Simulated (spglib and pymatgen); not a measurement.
# Rb$_{3}$GaF$_{6}$ structure problem

```
Rb3GaF6
1.0
    0.00000     4.49817     4.49817
    4.49817     0.00000     4.49817
    4.49817     4.49817     0.00000
Rb Ga F
3 1 6
Direct
  0.75000   0.75000   0.75000
  0.25000   0.25000   0.25000
  0.50000   0.50000   0.50000
  0.00000   0.00000   0.00000
  0.78880   0.21120   0.21120
  0.21120   0.78880   0.78880
  0.21120   0.78880   0.21120
  0.78880   0.21120   0.78880
  0.21120   0.21120   0.78880
  0.78880   0.78880   0.21120
```

Problem. Compute the reciprocal basis b1, b2, b3 (a_i·b_j = 2π δ_ij).

Solution. rows in 1/Å:
```
-0.6984   0.6984   0.6984
 0.6984  -0.6984   0.6984
 0.6984   0.6984  -0.6984
```

Zone volume 1.363 Å⁻³.

Problem. How many irreducible k-points remain of a Γ-centred 5×5×5 mesh, with time reversal?

Solution. 10 of 125.

Structure: Materials Project mp-1113627, relaxed with DFT. Worked out with spglib and pymatgen to 0.01 Å.
